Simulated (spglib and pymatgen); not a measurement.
## CuSe structure problem

Given:

```yaml
crystal:
  lattice:
    - [4.02085, 0.00000, 0.00000]
    - [-2.01042, 3.48216, 0.00000]
    - [0.00000, 0.00000, 17.48459]
  atoms:
    - { symbol: Cu, position: [0.66667, 0.33333, 0.25000] }
    - { symbol: Cu, position: [0.33333, 0.66667, 0.75000] }
    - { symbol: Cu, position: [0.66667, 0.33333, 0.60774] }
    - { symbol: Cu, position: [0.33333, 0.66667, 0.39226] }
    - { symbol: Cu, position: [0.33333, 0.66667, 0.10774] }
    - { symbol: Cu, position: [0.66667, 0.33333, 0.89226] }
    - { symbol: Se, position: [0.66667, 0.33333, 0.75000] }
    - { symbol: Se, position: [0.33333, 0.66667, 0.25000] }
    - { symbol: Se, position: [0.00000, 0.00000, 0.56946] }
    - { symbol: Se, position: [0.00000, 0.00000, 0.43054] }
    - { symbol: Se, position: [0.00000, 0.00000, 0.06946] }
    - { symbol: Se, position: [0.00000, 0.00000, 0.93054] }
```

**Question.** Reduce this cell to its standard setting and name the space group.

**Answer.** Hexagonal, point group 6/mmm, Pearson symbol hP12; the primitive cell holds 12 atoms. Sites, in one of the equivalent choices of origin:

Space group P6₃/mmc (No. 194); a = b = 4.0208 Å, c = 17.4846 Å, α = β = 90.00°, γ = 120.00°

```csv
atom,site,symmetry,x,y,z
Cu,2d,-6m2,0.6667,0.3333,0.2500
Cu,4f,3m.,0.3333,0.6667,0.1077
Se,2c,-6m2,0.3333,0.6667,0.2500
Se,4e,3m.,0.0000,0.0000,0.0695
```

Coordinates from mp-488 of the Materials Project (computed, not measured). By spglib and pymatgen, symprec 0.01 Å.
